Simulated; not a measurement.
Breaking a bond: AlBe (anion, charge -1), lowest triplet found (which spin is the ground state isn't settled by this scan).

Levels: CASSCF(6,8)/aug-cc-pVDZ.

The active space was taken from AVAS on the full valence shells. The lowest solution found at each distance is kept, so the active orbitals can change their character along the curve. Natural occupation numbers of the active orbitals:

```
R / Å                              occupations
-----  ---------------------------------------
1.57   1.95 1.77 0.99 0.99 0.20 0.04 0.04 0.02
1.70   1.95 1.76 0.99 0.99 0.21 0.04 0.04 0.02
1.80   1.95 1.75 0.99 0.99 0.21 0.04 0.04 0.02
1.88   1.95 1.76 0.99 0.99 0.21 0.04 0.04 0.02
1.99   1.95 1.76 0.98 0.98 0.21 0.05 0.05 0.02
2.07   1.95 1.76 0.98 0.98 0.20 0.05 0.05 0.02
2.15   1.95 1.77 0.98 0.98 0.20 0.05 0.05 0.02
2.17   1.95 1.77 0.98 0.98 0.20 0.05 0.05 0.02
2.24   1.95 1.77 0.98 0.98 0.19 0.05 0.05 0.03
2.32   1.95 1.78 0.98 0.98 0.18 0.05 0.05 0.03
2.43   1.95 1.78 0.98 0.98 0.17 0.05 0.05 0.03
2.57   1.95 1.79 0.98 0.98 0.16 0.06 0.06 0.03
2.71   1.95 1.80 0.98 0.98 0.15 0.06 0.06 0.03
2.94   1.94 1.85 0.99 0.99 0.07 0.06 0.05 0.04
```

The scan ran from 1.57 to 7.43 Å; beyond the distances shown full CI changes its symmetry label. Where the anion isn't bound against loss of the electron, the finite basis alone holds it.
